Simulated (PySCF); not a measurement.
Gas-phase reaction: 2 TiCl4.H2O ⇌ 2 TiCl4 + O2 + 4 H

Computed with PySCF and rigid-rotor harmonic-oscillator thermochemistry at 1 bar. † marks an energy on the PBE0/def2-TZVP geometry and frequencies; other levels use their own. Open shells (unrestricted): O2 (multiplicity 3), H (multiplicity 2); the rest are closed-shell singlets. Adducts (TiCl4.H2O) have no counterpoise correction, and HF, PBE, BLYP, B3LYP and PBE0 lack dispersion. TiCl4.H2O: computed as isolated molecules; such fragments, hydroxides, amides, oligomers or adducts are transient or little studied in the gas.

PBE/def2-SVP gives ΔH°(298 K) = 1297 kJ.

Problem. What do PBE/def2-TZVP†, PBE0/def2-TZVP, HF/def2-TZVP† give?

Solution. PBE/def2-TZVP†: 1292 kJ; PBE0/def2-TZVP: 1317 kJ; HF/def2-TZVP†: 1078 kJ. For scale, ΔH°(298 K) is 1297 kJ at this level, 1385 kJ at ωB97M-V/def2-TZVP†, and runs from 1076 to 1864 kJ over the 19 levels computed († marks an energy on the PBE0/def2-TZVP geometry).
